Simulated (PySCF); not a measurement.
Gas-phase reaction: 3 SnH2F2 → 2 SnF3 + H2 + SnH4

Method: PySCF energies plus ideal-gas RRHO corrections (1 bar). † marks an energy on the PBE0/def2-TZVP geometry and frequencies; other levels use their own. MP2 freezes the core. Open shells (unrestricted): SnF3 (multiplicity 2); the rest are closed-shell singlets. Sn: scalar-relativistic def2 core potential, no spin-orbit coupling. SnH2F2, SnF3: computed as isolated molecules; such fragments, hydroxides, amides, oligomers or adducts are transient or little studied in the gas. MP2 isn't extrapolated to the basis-set limit; its ΔH°(298 K) is 197.2 kJ in def2-SVP and 201.6 kJ in def2-TZVPP. The harmonic model lacks anharmonicity and excited electronic states, which grow with temperature; levels with a mode under 35 cm⁻¹ are left out.

| level | ΔE electronic, kJ | ΔH°(298 K), kJ | ΔS°(298 K), J/K | ΔG°(800 K), kJ |
|---|---|---|---|---|
| BLYP/def2-TZVP† | 137 | 131 | 115 | 38 |
| HF/def2-TZVP† | 174 | 168 | 115 | 75 |
| MP2/def2-SVP† | 203 | 197 | 115 | 104 |
| MP2/def2-TZVPP† | 208 | 202 | 115 | 108 |
| PBE/def2-SVP | 153 | 147 | 120 | 50 |
| PBE0/def2-SVP† | 191 | 185 | 115 | 91 |
| PBE0/def2-TZVP | 185 | 178 | 115 | 85 |
| r2SCAN/def2-TZVP† | 167 | 160 | 115 | 67 |
| LDA/def2-TZVP† | 201 | 195 | 115 | 101 |
| ωB97M-V/def2-TZVP† | 196 | 190 | 115 | 97 |
| ωB97X-V/def2-TZVP† | 210 | 204 | 115 | 110 |
ΔH° is lowest at BLYP/def2-TZVP† and highest at ωB97X-V/def2-TZVP†. No reference value is set beside these.
